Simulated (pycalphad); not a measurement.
Source of the numbers: pycalphad with the COST 507 light-alloy database (1999); pressure 1 atm. The data set is of 1999 and partly superseded. Diffusion is slow at the low end, where real alloys seldom reach equilibrium.

Molar enthalpy of Zr-6.15V (at.%) in equilibrium (SER reference):

```json
[
 {"T (K)": "2400", "H (kJ/mol)": "91.67", "phases": "liquid"},
 {"T (K)": "2300", "H (kJ/mol)": "87.42", "phases": "liquid"},
 {"T (K)": "2200", "H (kJ/mol)": "83.17", "phases": "liquid"},
 {"T (K)": "2150", "H (kJ/mol)": "81.05", "phases": "liquid"},
 {"T (K)": "2100", "H (kJ/mol)": "78.93", "phases": "liquid"},
 {"T (K)": "2000", "H (kJ/mol)": "62.44", "phases": "bcc + liquid"},
 {"T (K)": "1900", "H (kJ/mol)": "53.17", "phases": "bcc"},
 {"T (K)": "1850", "H (kJ/mol)": "51.49", "phases": "bcc"},
 {"T (K)": "1800", "H (kJ/mol)": "49.84", "phases": "bcc"},
 {"T (K)": "1700", "H (kJ/mol)": "46.62", "phases": "bcc"},
 {"T (K)": "1600", "H (kJ/mol)": "43.48", "phases": "bcc"},
 {"T (K)": "1500", "H (kJ/mol)": "40.43", "phases": "bcc"},
 {"T (K)": "1400", "H (kJ/mol)": "37.45", "phases": "bcc"},
 {"T (K)": "1300", "H (kJ/mol)": "34.54", "phases": "bcc"},
 {"T (K)": "1200", "H (kJ/mol)": "31.69", "phases": "bcc"},
 {"T (K)": "1100", "H (kJ/mol)": "28.89", "phases": "bcc"},
 {"T (K)": "1000", "H (kJ/mol)": "21.57", "phases": "hcp + V2ZR"},
 {"T (K)": "900", "H (kJ/mol)": "17.94", "phases": "hcp + V2ZR"},
 {"T (K)": "800", "H (kJ/mol)": "14.54", "phases": "hcp + V2ZR"},
 {"T (K)": "700", "H (kJ/mol)": "11.32", "phases": "hcp + V2ZR"},
 {"T (K)": "600", "H (kJ/mol)": "8.28", "phases": "hcp + V2ZR"},
 {"T (K)": "500", "H (kJ/mol)": "5.37", "phases": "hcp + V2ZR"}
]
```

Cooling from 2100 K to 1900 K, across the freezing range, releases 25.8 kJ/mol, or 290 J/g. The slope is 42 J/(mol K) in the liquid and 34 J/(mol K) just below the solidus, where it includes any heat of precipitation. Liquidus 2055 K, solidus 1911 K. Changes were sought between steps of 50 K, so a narrower field can be missed.

Database names, with the compositions (at.%) that they take in these runs: V2ZR: V 67 Zr 33.
